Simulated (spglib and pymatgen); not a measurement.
Simulated powder pattern, Fe Kα, λ = 1.93735 Å (kinematic, ideal powder, no thermal factors, no anomalous dispersion; the 14 strongest lines at most, above 1 %, up to 2θ = 90°):

| 2θ (°) | I/Imax (%) |
|---|---|
| 28.81 | 34 |
| 29.91 | 50 |
| 36.13 | 46 |
| 38.43 | 46 |
| 41.77 | 100 |
| 42.01 | 90 |
| 43.82 | 48 |
| 62.14 | 28 |
| 64.12 | 17 |
| 65.14 | 26 |
| 68.17 | 19 |
| 69.50 | 16 |
| 69.90 | 31 |
| 85.63 | 16 |

Problem. Which structure gives this pattern?
A. Si5Rh4, P2₁/m (No. 11), a = 5.9420 Å, b = 3.5298 Å, c = 12.3426 Å, α = γ = 90.00°, β = 100.12°
B. La5Si3, P6₃/mcm (No. 193), a = b = 8.9928 Å, c = 6.8209 Å, α = β = 90.00°, γ = 120.00°
C. BaSi2, Pnma (No. 62), a = 9.0269 Å, b = 6.7873 Å, c = 11.6451 Å, α = β = γ = 90.00°
D. SiO2, P2₁2₁2₁ (No. 19), a = 6.8758 Å, b = 7.0117 Å, c = 7.0126 Å, α = β = γ = 90.00°

Solution. B, La5Si3, P6₃/mcm (No. 193), a = b = 8.9928 Å, c = 6.8209 Å, α = β = 90.00°, γ = 120.00°

Other candidates: BaSi2, DFT-relaxed, Materials Project mp-1477; SiO2, DFT-relaxed, Materials Project mp-556961; Si5Rh4, DFT-relaxed, Materials Project mp-568792.

Structure: Materials Project mp-1189366, relaxed with DFT. By spglib and pymatgen, symprec 0.01 Å.
